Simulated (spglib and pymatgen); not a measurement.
Film: Tb(BIr)2, Fddd, origin choice 1 (No. 70), a = 5.7724 Å, b = 9.3031 Å, c = 10.9083 Å, α = β = γ = 90.00°.

Substrate: MgO, Fm-3m (No. 225), a = b = c = 4.1940 Å, α = β = γ = 90.00°; face (110).

**Question.** How well do low-index faces of Tb(BIr)2 match MgO (110)? Give a small common cell within about 3 % in length and 1 % in angle.

**Answer.** Several could match; the one computed here: lattice matching after Zur and McGill, cells up to 250 Å², about 3 % in length and 1 % in angle, strain as put on the film; geometry alone, chemistry at the interface ignored.

```csv
film face,film meshes,substrate meshes,area (Å²),side 1 (Å),side 2 (Å),angle (°),strain 1 (%),strain 2 (%)
(100),4,17,211.4,7.26,29.21,85.2,+1.3,+2.7
(010),3,8,99.5,5.93,17.04,80.0,+2.8,+2.5
(001),7,16,199.0,5.93,33.68,84.9,+2.8,+3.0
(110),4,19,236.3,12.23,19.45,83.6,+0.2,-1.4
```

MgO: Coordinates from mp-1265 of the Materials Project (computed, not measured).

Structure: Materials Project mp-1079255, relaxed with DFT. Worked out with spglib and pymatgen to 0.01 Å.
